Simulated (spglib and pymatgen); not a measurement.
Simulated powder pattern, Co Kα, λ = 1.79026 Å (kinematic, ideal powder, no thermal factors, no anomalous dispersion; the 14 strongest lines at most, above 1 %, up to 2θ = 90°):

```tsv
2θ (°)	I/Imax (%)
20.26	100
24.95	97
32.24	57
32.35	41
41.19	22
43.95	24
48.77	62
50.97	14
51.20	18
55.62	17
61.81	15
63.70	18
69.72	13
73.14	18
```

Problem. Pick the candidate that matches the pattern.
A) KLi6IrO6, R-3m, hexagonal axes (No. 166), a = b = 8.2868 Å, c = 7.2173 Å, α = β = 90.00°, γ = 120.00°
B) KLiZn3O4, Cm (No. 8), a = 11.7213 Å, b = 3.3639 Å, c = 8.2771 Å, α = γ = 90.00°, β = 134.42°
C) KLiZnO2, C2/m (No. 12), a = 10.9648 Å, b = 3.3871 Å, c = 8.3350 Å, α = γ = 90.00°, β = 120.07°

Solution. A, KLi6IrO6, R-3m, hexagonal axes (No. 166), a = b = 8.2868 Å, c = 7.2173 Å, α = β = 90.00°, γ = 120.00°

Other candidates: KLiZnO2, DFT-relaxed, Materials Project mp-551092; KLiZn3O4, DFT-relaxed, Materials Project mp-1223469.

Structure: Materials Project mp-14466, relaxed with DFT. Analysis: spglib and pymatgen, 0.01 Å.
